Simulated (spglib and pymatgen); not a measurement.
Ba3LiIr2O9 in P6₃/mmc

Space group P6₃/mmc (No. 194); a = b = 5.812 Å, c = 14.376 Å, α = β = 90.00°, γ = 120.00°

```
atom  site  symmetry       x       y       z
----  ----  --------  ------  ------  ------
Ba      4f       3m.  0.6667  0.3333  0.0854
Ba      2b      -6m2  0.0000  0.0000  0.2500
Li      2a      -3m.  0.0000  0.0000  0.0000
Ir      4f       3m.  0.3333  0.6667  0.1542
O      12k       .m.  0.1730  0.3461  0.0842
O       6h       mm2  0.0309  0.5154  0.2500
```

All O atoms are moved by 0.15 Å along [111], the rest is kept.

Question: Give the symmetry of the changed crystal and its independent sites.

Answer: Monoclinic, point group m (order 2, from 24), Pearson symbol mS60. (No energy is implied.) Sites in one of the equivalent settings:

Space group Cc (No. 9); a = 5.8124 Å, b = 10.0674 Å, c = 14.3764 Å, α = 90.00°, β = 90.00°, γ = 90.00°

```tsv
atom	site	symmetry	x	y	z
Ba	4a	1	0.0000	0.3333	0.4146
Ba	4a	1	0.0000	0.3333	0.0854
Ba	4a	1	0.0000	0.0000	0.2500
Li	4a	1	0.0000	0.0000	0.0000
Ir	4a	1	0.0000	0.6667	0.1542
Ir	4a	1	0.0000	0.6667	0.3458
O	4a	1	0.2501	0.5865	0.0939
O	4a	1	0.2692	0.0865	0.4255
O	4a	1	0.0097	0.1730	0.5939
O	4a	1	0.0097	0.1730	0.9255
O	4a	1	0.2692	0.0865	0.0939
O	4a	1	0.2501	0.5865	0.4255
O	4a	1	0.2365	0.7423	0.2597
O	4a	1	0.2828	0.2423	0.2597
O	4a	1	0.0097	0.5154	0.2597
```

The structure is the DFT-relaxed one (GGA, GGA+U or r2SCAN) of Materials Project entry mp-554837. Analysis: spglib and pymatgen, 0.01 Å.
